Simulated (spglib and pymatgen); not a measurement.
Simulated powder pattern, Cu Kα1, λ = 1.54056 Å (kinematic, ideal powder, no thermal factors, no anomalous dispersion; the 14 strongest lines at most, above 1 %, up to 2θ = 90°):

```json
[
 {"2θ (°)": "22.77", "I/Imax (%)": "24"},
 {"2θ (°)": "32.83", "I/Imax (%)": "40"},
 {"2θ (°)": "33.23", "I/Imax (%)": "11"},
 {"2θ (°)": "34.54", "I/Imax (%)": "100"},
 {"2θ (°)": "43.19", "I/Imax (%)": "45"},
 {"2θ (°)": "45.49", "I/Imax (%)": "18"},
 {"2θ (°)": "47.40", "I/Imax (%)": "20"},
 {"2θ (°)": "55.29", "I/Imax (%)": "18"},
 {"2θ (°)": "55.55", "I/Imax (%)": "10"},
 {"2θ (°)": "60.22", "I/Imax (%)": "14"},
 {"2θ (°)": "62.73", "I/Imax (%)": "15"},
 {"2θ (°)": "66.05", "I/Imax (%)": "15"},
 {"2θ (°)": "73.63", "I/Imax (%)": "22"},
 {"2θ (°)": "85.69", "I/Imax (%)": "12"}
]
```

Problem. To which candidate does the pattern belong?
A. NdGa3Pt, I-4m2 (No. 119), a = b = 4.1859 Å, c = 10.7769 Å, α = β = γ = 90.00°
B. NdInPt4, F-43m (No. 216), a = b = c = 7.6607 Å, α = β = γ = 90.00°
C. NdSiPt, I4₁md (No. 109), a = b = 4.2120 Å, c = 14.4323 Å, α = β = γ = 90.00°
D. NdSiPt3, P4mm (No. 99), a = b = 4.0976 Å, c = 5.4522 Å, α = β = γ = 90.00°

Solution. A, NdGa3Pt, I-4m2 (No. 119), a = b = 4.1859 Å, c = 10.7769 Å, α = β = γ = 90.00°

Other candidates: NdInPt4, DFT-relaxed, Materials Project mp-1071890; NdSiPt3, DFT-relaxed, Materials Project mp-1206778; NdSiPt, DFT-relaxed, Materials Project mp-1077762.

The structure is the DFT-relaxed one (GGA, GGA+U or r2SCAN) of Materials Project entry mp-1220160. (spglib and pymatgen; tolerance 0.01 Å.)
